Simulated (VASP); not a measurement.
**CaGaSnH: molecular dynamics**

How do the atoms of CaGaSnH move at these temperatures? The start is a cell from a database of measured crystal structures.

Main program and level: VASP 6.6.1; PBEsol; plane waves and PAW (Sn, Ga, Ca_pv, H).

This is a report of a sequence of runs, with most program output left out.

## Step 1: Set-up

The structure is trigonal, space group P3m1 (No. 156). Conventional cell: a = 4.385 Å, b = 4.385 Å, c = 4.968 Å, α = 90.00°, β = 90.00°, γ = 120.00°. Sn has 3 Ga at 2.67 Å nearest. Nearest to Ga lie 1 H at 1.73 Å and 3 Sn at 2.67 Å. Nearest to Ca lie 3 H at 2.54 Å. Nearest to H lie 1 Ga at 1.73 Å and 3 Ca at 2.54 Å. Farther neighbours are not listed.

As a file:

```xyz
4
Lattice="4.3852 0.0000 0.0000 -2.1926 3.7977 0.0000 0.0000 0.0000 4.9679" Properties=species:S:1:pos:R:3 pbc="T T T"
Sn    2.1926    1.2659    2.2182
Ga    0.0000    0.0000    3.0622
Ca    0.0000    2.5318    0.0000
H     0.0000    0.0000    4.7891
```

## Step 2: Relax the host

The later steps need the crystal at this functional's own lattice; a raised cutoff keeps the stress reliable while the cell changes.

INCAR reads:

```
SYSTEM = CaGaSnH
PREC = Accurate
ENCUT = 350
EDIFF = 1E-06
NELM = 120
ISMEAR = 0
SIGMA = 0.1
LREAL = .FALSE.
ALGO = Normal
GGA = PS
NBANDS = 14
LORBIT = 11
LWAVE = .FALSE.
LCHARG = .FALSE.
IBRION = 2
NSW = 40
ISIF = 3
EDIFFG = -0.02
POTIM = 0.4
```

POSCAR reads:

```
CaGaSnH
1.0
    4.3852000000      0.0000000000      0.0000000000
   -2.1926000000      3.7976946007      0.0000000000
    0.0000000000      0.0000000000      4.9679000000
Sn Ga Ca H
1 1 1 1
Direct
    0.6666666667      0.3333333333      0.4465000000
    0.0000000000      0.0000000000      0.6164000000
    0.3333333333      0.6666666667      0.0000000000
    0.0000000000      0.0000000000      0.9640000000
```

KPOINTS reads:

```
Automatic mesh
0
Gamma
4 4 3
0 0 0
```

PAW data sets: Sn, Ga, Ca_pv and H (PBE family, release 64).

Run with:

```
$ export OMP_NUM_THREADS=5
$ mpirun -np 1 vasp_std
```

It took 74 s on 1 × NVIDIA H100 80GB HBM3, 81559 MiB with 1 MPI rank of AMD EPYC 7R13 (Zen 3), card shared with another run, shared host; peak memory 1.7 GiB.

The gap is read on the k-mesh alone, so it is an upper bound where the band edges lie off the mesh. The PAW data sets were made with PBE, which is usual practice but a small mismatch for other functionals. The data sets Sn and Ga keep the semicore shell frozen, which is cheaper and a little less accurate. The run keeps the 6 symmetry operations of its start, so it cannot find a distortion of lower symmetry.

The steps of the relaxation:

```csv
step,energy less that of the first step (eV),largest force (eV/Å),pressure (GPa),volume (Å³)
1,0.0000,0.1780,-2.04,82.73
2,-0.0237,0.2119,-0.63,80.23
3,-0.0268,0.2295,0.15,79.03
4,-0.0317,0.1782,0.10,78.86
5,-0.0400,0.0816,-0.03,78.36
6,-0.0407,0.1182,-0.06,78.16
7,-0.0419,0.0414,0.01,77.99
8,-0.0420,0.0501,0.05,77.91
9,-0.0424,0.0217,-0.01,77.95
10,-0.0425,0.0210,-0.03,77.97
11,-0.0425,0.0118,0.03,77.88
```

```csv
"conventional cell, symmetrised",before,after,change
a (Å),4.385,4.348,-0.8 %
b (Å),4.385,4.348,-0.8 %
c (Å),4.968,4.757,-4.2 %
volume (Å³/atom),20.68,19.47,-5.9 %
```

The atoms that moved most (Å, as changes of fractional coordinates times the final cell):

```csv
atom,dx,dy,dz,length
H4,0.000,0.000,0.076,0.076
Sn1,0.000,0.000,-0.035,0.035
Ca3,0.000,0.000,-0.024,0.024
Ga2,0.000,0.000,-0.017,0.017
```

Final coordinates:

```
Sn Ga Ca H
1.0
     4.34812    0.00000    0.00000
    -2.17406    3.76558    0.00000
     0.00000    0.00000    4.75684
Sn Ga Ca H
1 1 1 1
Direct
  0.66667 0.33333 0.43914
  0.00000 0.00000 0.61285
  0.33333 0.66667 0.99488
  0.00000 0.00000 0.98003
```

A gap read on the k-mesh alone can miss the band edges.

Numbers from this step:

| Quantity | Value |
| --- | --- |
| electronic cycles | 67 |
| electrons | 16 |
| free energy (TOTEN) | -14.55 eV |
| Fermi energy | 4.089 eV |
| labelled metallic, from the levels on this mesh | no |
| gap on the k-mesh | 0.6928 eV |
| least direct gap on the k-mesh | 1.644 eV |

The run ended after 11 ionic steps, 0.043 eV below its first step, once forces and stress met EDIFFG = -0.02.

An edge changed by 4 % against the database cell.

## Step 3: Relax the host again, on a new basis

The volume changed by more than 5 %, so the plane waves of the start no longer fit; a second relaxation removes that error.

INCAR: that of step 2 with these lines changed.

```diff
@@ -15,3 +15,3 @@
 IBRION = 2
-NSW = 40
+NSW = 30
 ISIF = 3
```

POSCAR reads:

```
CaGaSnH
1.0
    4.3481168225      0.0000000000      0.0000000000
   -2.1740584113      3.7655796270      0.0000000000
    0.0000000000      0.0000000000      4.7568430321
Sn Ga Ca H
1 1 1 1
Direct
    0.6666666667      0.3333333333      0.4391428642
    0.0000000000      0.0000000000      0.6128455092
    0.3333333333      0.6666666667      0.9948817734
    0.0000000000      0.0000000000      0.9800298531
```

KPOINTS is that of step 2.

The job ended after 15 s (1 × NVIDIA H100 80GB HBM3, 81559 MiB with 1 MPI rank; peak memory 1.7 GiB).

Little changed from the start: no atom moved by 0.005 Å and no cell edge by 0.1 %.

This step gave:

```yaml
electronic_cycles: 13
free_energy_toten: -14.54 eV
```

The start already met the threshold, so nothing moved.

## Step 4: Molecular dynamics

System of this step: CaGaSnH. The cell holds 96 atoms: 24 Sn, 24 Ga, 24 Ca and 24 H. Cell: a = 12.889 Å, b = 12.889 Å, c = 13.044 Å, α = 70.3°, β = 70.3°, γ = 71.5°. It derives from CaGaSnH.

Few k-points, a looser threshold and, at fixed cell, a modest cutoff make many steps affordable, at some cost in the accuracy of forces and more in that of pressure. The electronic smearing is set to the highest ionic temperature of the stage, and to no less than 300 K.

INCAR reads:

```
SYSTEM = CaGaSnH
PREC = Normal
ENCUT = 220
EDIFF = 1E-04
NELM = 120
ISMEAR = -1
SIGMA = 0.1034
LREAL = Auto
ALGO = VeryFast
GGA = PS
NBANDS = 259
LWAVE = .FALSE.
LCHARG = .FALSE.
IBRION = 0
NSW = 250
POTIM = 0.5
TEBEG = 1200
TEEND = 1200
ISYM = 0
ISIF = 2
NELMIN = 4
MAXMIX = 40
NBLOCK = 1
RANDOM_SEED = 358007 0 0
NWRITE = 1
MDALGO = 4
NHC_NCHAINS = 3
NHC_PERIOD = 40
```

POSCAR reads:

```
CaGaSnH
1.0
   -4.3481168226      7.5311592540      9.5136860642
    8.6962336450      0.0000000000      9.5136860642
    6.5221752336     11.2967388810      0.0000000000
Sn Ga Ca H
24 24 24 24
Direct
    0.0264523827      0.1931190494      0.0934761893
    0.5264523827      0.1931190494      0.0934761893
    0.0264523827      0.6931190494      0.0934761893
    0.0264523827      0.1931190494      0.4268095226
    0.2764523827      0.4431190494      0.2601428560
    0.5264523827      0.6931190494      0.0934761893
    0.5264523827      0.1931190494      0.4268095226
    0.7764523827      0.4431190494      0.2601428560
    0.0264523827      0.6931190494      0.4268095226
    0.2764523827      0.9431190494      0.2601428560
    0.0264523827      0.1931190494      0.7601428560
    0.2764523827      0.4431190494      0.5934761893
    0.5264523827      0.6931190494      0.4268095226
    0.7764523827      0.9431190494      0.2601428560
    0.5264523827      0.1931190494      0.7601428560
    0.7764523827      0.4431190494      0.5934761893
    0.0264523827      0.6931190494      0.7601428560
    0.2764523827      0.9431190494      0.5934761893
    0.2764523827      0.4431190494      0.9268095226
    0.5264523827      0.6931190494      0.7601428560
    0.7764523827      0.9431190494      0.5934761893
    0.7764523827      0.4431190494      0.9268095226
    0.2764523827      0.9431190494      0.9268095226
    0.7764523827      0.9431190494      0.9268095226
    0.1532113773      0.1532113773      0.8978590818
    0.6532113773      0.1532113773      0.8978590818
    0.1532113773      0.6532113773      0.8978590818
    0.1532113773      0.1532113773      0.2311924151
    0.4032113773      0.4032113773      0.0645257485
    0.6532113773      0.6532113773      0.8978590818
[... 60 atom lines left out ...]
    0.4950074633      0.4950074633      0.6699950245
    0.7450074633      0.7450074633      0.5033283578
    0.9950074633      0.9950074633      0.3366616911
    0.9950074633      0.4950074633      0.6699950245
    0.4950074633      0.9950074633      0.6699950245
    0.9950074633      0.9950074633      0.6699950245
```

KPOINTS reads:

```
Automatic mesh
0
Gamma
1 1 1
0 0 0
```

Run with:

```
$ export OMP_NUM_THREADS=5
$ mpirun -np 1 vasp_gam
```

Elapsed: 83 min, on 1 × NVIDIA H100 80GB HBM3, 81559 MiB with 1 MPI rank; peak memory 1.7 GiB.

Rows from the run:

```csv
time (fs),T (K),potential (meV/atom)
0.5,1200,0.0
9.0,957,32.7
17.0,935,44.6
25.5,966,56.1
33.5,813,85.8
42.0,715,109.2
50.5,755,119.1
58.5,762,132.9
67.0,986,122.4
75.0,1046,131.8
83.5,1155,135.3
92.0,1295,133.2
100.0,1302,142.1
108.5,1219,157.4
116.5,1107,175.4
125.0,1182,173.7
```

Mean square displacement at the end: Sn 0.27 Å², Ga 0.35 Å², Ca 0.21 Å², H 0.57 Å².

This step gave:

```yaml
electronic_cycles: 3519
electrons: 384
mean_temperature_over_the_second_half: 1159 K
mean_potential_energy_over_the_second_half: -3.459 eV/atom
```

Second half of the stage. The pair distribution g(r) by r; read off at these points:

```csv
r (Å),Sn-Sn,Sn-Ga,Sn-Ca,Ga-Ga,Ga-Ca,Ca-Ca
0.04,0,0,0,0,0,0
0.30,0,0,0,0,0,0
0.56,0,0,0,0,0,0
0.73,0,0,0,0,0,0
0.99,0,0,0,0,0,0
1.24,0,0,0,0,0,0
1.50,0,0,0,0,0,0
1.67,0,0,0,0,0,0
1.93,0,0,0,0,0,0
2.19,0,0,0,0,0,0
2.44,0,1.50,0,0,0,0
2.61,0,8.65,0,0,0.083,0
2.87,0,1.86,0.48,0,2.17,0
3.13,0,0.144,3.49,0,3.80,0
3.39,0.082,0,3.58,0,2.18,0
3.56,0.074,0,2.69,0.074,1.50,0.313
3.81,0.647,0.129,1.08,0.634,1.39,0.893
4.07,2.02,0.273,0.523,1.67,0.869,1.31
4.24,2.77,0.418,0.465,2.37,0.717,2.42
4.33,2.02,0.533,0.276,3.73,0.432,2.71
4.50,4.29,0.883,0.046,2.52,0.209,2.22
4.76,1.56,1.39,0.241,1.30,0.112,1.61
4.84,1.76,1.96,0.128,0.923,0.638,1.64
5.01,0.382,1.23,0.315,0.427,0.592,0.914
5.27,0.271,1.50,1.12,0.264,0.867,0.081
5.44,0.311,0.74,1.19,0.356,0.953,0
5.70,0.174,0.304,1.50,0.388,1.42,0.417
5.96,0.753,0.955,0.557,1.28,0.692,0.982
```

From every step, with the plain mean of all displacements taken off; figures from the saved frames alone differ a little. The mean square displacement by time:

```csv
time (fs),Sn (Å²),Ga (Å²),Ca (Å²),H (Å²)
5,8.5e-4,0.00110,0.0021,0.0554
10,0.00315,0.00405,0.00795,0.124
15,0.0065,0.0079,0.0171,0.138
20,0.0112,0.0127,0.0298,0.109
25,0.0173,0.0189,0.0454,0.0623
30,0.0246,0.0267,0.0630,0.0592
35,0.0331,0.0355,0.0815,0.127
40,0.0419,0.0441,0.0995,0.165
45,0.0509,0.0521,0.116,0.168
50,0.0605,0.0606,0.132,0.191
55,0.0701,0.0703,0.146,0.227
60,0.0801,0.0820,0.156,0.230
65,0.0908,0.0959,0.164,0.194
70,0.103,0.111,0.168,0.192
75,0.115,0.128,0.170,0.230
80,0.129,0.147,0.171,0.281
85,0.142,0.167,0.171,0.296
90,0.156,0.188,0.170,0.279
95,0.171,0.211,0.170,0.267
100,0.188,0.235,0.170,0.312
105,0.206,0.260,0.172,0.405
110,0.224,0.284,0.176,0.515
115,0.241,0.308,0.184,0.560
120,0.258,0.331,0.194,0.548
```

## Step 5: What came out

```json
{"stage 1 (nhc, 1200 to 1200 K)": "mean temperature over the second half 1159 K"}
```

Over the second half of the last stage the temperature averages 1159 K, against a target of 1200 K at its end. The stage lasts 124 fs, and over its second half the mean square displacements average 0.17 Å² for Sn, 0.21 Å² for Ga, 0.17 Å² for Ca and 0.35 Å² for H. In the last stage some displacements still grow at the end, so the places and amplitudes are not settled. The run is short and the cell small, so averages carry sampling noise and a crystal can overheat past its melting point. The potential energy still drifts in the second half, so the averages are not those of equilibrium. Pair distances beyond half the cell's width count periodic images.

[Lines on the potential files, build, host, timing and source positions are cut from VASP's logs without a mark.]

[Logs are printed without paths, hosts, clocks, repeated set-up lines and the standing remarks that a program may print on its own settings, such as how far it seeks lower states.]

[Hosts, paths, dates, database ids (printed as entryN), source tags and the programs' standing remarks are cut or masked in the printed files.]

[Runs that stopped without an error message from VASP are left out.]
